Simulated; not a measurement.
Pulling on the O3–H9 bond in CH6GeO (SMILES [CH3][GeH2][OH]) (multiplicity 1 held, fragments rigid). Energies count from the point at 0.962 Å.
Geometry at that point (charge 0, multiplicity 1):
```xyz
9

Ge    -0.096     0.340     0.084
C      1.659    -0.530     0.117
O     -1.333    -0.801    -0.554
H     -0.145     1.512    -0.907
H     -0.512     0.794     1.503
H      1.648    -1.379     0.801
H      2.424     0.174     0.449
H      1.914    -0.884    -0.881
H     -1.544    -1.508     0.064
```

Signs of static correlation in cc-pVTZ, with CASSCF(4,3), from runs.

| R (Å) | T1 of restricted CCSD | largest double amplitude of restricted CCSD | CASSCF natural occupations |
|---|---|---|---|
| 0.769 | 0.010 | 0.025 | 2.00 1.99 0.01 |
| 0.866 | 0.010 | 0.024 | 2.00 1.99 0.01 |
| 0.962 | 0.010 | 0.024 | 2.00 1.98 0.02 |
| 1.058 | 0.011 | 0.024 | 2.00 1.97 0.03 |
| 1.154 | 0.011 | 0.024 | 2.00 1.96 0.04 |
| 1.298 | 0.012 | 0.036 | 2.00 1.93 0.07 |
| 1.443 | 0.013 | [?] | 2.00 1.88 0.12 |
| 1.683 | 0.016 | 0.092 | 2.00 1.77 0.23 |
| 1.924 | 0.020 | 0.253 | 2.00 1.61 0.39 |
| 2.212 | 0.025 | 0.410 | 2.00 1.42 0.58 |
| 2.597 | 0.032 | [?] | 2.00 1.24 0.76 |
| 3.078 | 0.036 | 0.703 | 2.00 1.11 0.89 |

**Question.** What belongs in the gaps?

**Answer.** 
- 1.443, largest double amplitude of restricted CCSD: 0.069
- 2.597, largest double amplitude of restricted CCSD: 0.572

Doubts at one or more of the structures used: active orbitals that take no part (SC-NEVPT2 on CASSCF(4,3)/cc-pVTZ); a restricted determinant that unrestricted orbitals would lower (R-CCSD(T)/cc-pVTZ); other coupled-cluster roots lie near (R-CCSD(T)/cc-pVTZ).
